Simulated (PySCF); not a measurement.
Gas-phase reaction: W2O6 + 4 Cl2 ⇌ 2 WOCl4 + 2 O2

Computed with PySCF (xtb for GFN2) and rigid-rotor harmonic-oscillator thermochemistry at 1 bar. † marks an energy on the PBE0/def2-TZVP geometry and frequencies; other levels use their own. MP2 and CCSD(T) freeze the core. Open shells (unrestricted): O2 (multiplicity 3); the rest are closed-shell singlets. GFN2 has no spin-polarisation term. W: scalar-relativistic def2 core potential, no spin-orbit coupling. W2O6: computed as isolated molecules; such fragments, hydroxides, amides, oligomers or adducts are transient or little studied in the gas. MP2 isn't extrapolated to the basis-set limit; its ΔH°(298 K) is -200.3 kJ in def2-SVP and -88.5 kJ in def2-TZVPP. CCSD(T) isn't extrapolated to the basis-set limit. The harmonic model lacks anharmonicity and excited electronic states, which grow with temperature; levels with a mode under 35 cm⁻¹ are left out. Soft modes under 120 cm⁻¹ make the harmonic entropy rough for W2O6, WOCl4. Warning, large T1 diagnostic: W2O6, WOCl4 (CCSD(T)/def2-SVP†).

ΔH° and ΔS° at 298 K: CCSD(T)/def2-SVP† -187 kJ, -100 J/K; GFN2-xTB 0 kJ, -110 J/K; HF/def2-TZVP† -247 kJ, -100 J/K; MP2/def2-TZVPP† -89 kJ, -100 J/K; PBE/def2-SVP -254 kJ, -105 J/K; PBE/def2-TZVP† -124 kJ, -100 J/K.

Task: With the heat capacities included, give log10 K (1 bar) at 800, 1000, 1400, 1800, 2500 K from CCSD(T)/def2-SVP†, GFN2-xTB, HF/def2-TZVP†, MP2/def2-TZVPP†, PBE/def2-SVP, PBE/def2-TZVP†.

Result: 
```json
[
 {"T (K)": "800", "CCSD(T)/def2-SVP†": "7.2", "GFN2-xTB": "-5.6", "HF/def2-TZVP†": "11.2", "MP2/def2-TZVPP†": "0.8", "PBE/def2-SVP": "11.3", "PBE/def2-TZVP†": "3.1"},
 {"T (K)": "1000", "CCSD(T)/def2-SVP†": "4.9", "GFN2-xTB": "-5.6", "HF/def2-TZVP†": "8.1", "MP2/def2-TZVPP†": "-0.2", "PBE/def2-SVP": "8.1", "PBE/def2-TZVP†": "1.6"},
 {"T (K)": "1400", "CCSD(T)/def2-SVP†": "2.2", "GFN2-xTB": "-5.5", "HF/def2-TZVP†": "4.5", "MP2/def2-TZVPP†": "-1.4", "PBE/def2-SVP": "4.4", "PBE/def2-TZVP†": "-0.1"},
 {"T (K)": "1800", "CCSD(T)/def2-SVP†": "0.8", "GFN2-xTB": "-5.4", "HF/def2-TZVP†": "2.5", "MP2/def2-TZVPP†": "-2.1", "PBE/def2-SVP": "2.4", "PBE/def2-TZVP†": "-1.1"},
 {"T (K)": "2500", "CCSD(T)/def2-SVP†": "-0.6", "GFN2-xTB": "-5.4", "HF/def2-TZVP†": "0.7", "MP2/def2-TZVPP†": "-2.7", "PBE/def2-SVP": "0.5", "PBE/def2-TZVP†": "-1.9"}
]
```
